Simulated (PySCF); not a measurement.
C4H5ClSi. Atoms are numbered in the order given.

```xyz
11

C     -3.4783    -0.9346     1.0639
C     -2.6342    -1.4948     0.1757
C     -1.3370    -1.0047    -0.1132
C     -0.2081    -0.6008    -0.3824
Si     1.4587     0.0080    -0.7703
Cl     1.8898     1.6784     0.3819
H     -3.1991    -0.0410     1.6291
H     -4.4673    -1.3653     1.2390
H     -2.9435    -2.3924    -0.3768
H      2.4689    -1.0385    -0.4619
H      1.5380     0.4020    -2.2017
```
Charge 0, spin multiplicity 1.

The structure is a stationary point at r2SCAN-D4/def2-SVP. The geometry has at least one imaginary mode, so it is a saddle point at that level. The structure was generated by enumeration, and PubChem lists no compound with its InChIKey, so it may never have been made.

Computed with ωB97X/def2-TZVP in PySCF.

Gas-phase values at a fixed geometry.

```
Property                                                                                                         Value
---------------------------------------------------------------------------------------------  -----------------------
total energy                                                                                        -905.12467 hartree
highest occupied level                                                                                        -9.60 eV
lowest empty level                                                                                             0.45 eV
orbital gap                                                                                                   10.04 eV
dipole moment                                                                                                   2.36 D
quadrupole, principal values (traceless, Buckingham form, about the centre of nuclear charge)   -7.17, -2.69, 9.86 D·Å
mean static polarisability                                                                       87.8 bohr³ (13.01 Å³)
polarisability, principal values                                                               55.4, 76.3, 131.6 bohr³
```
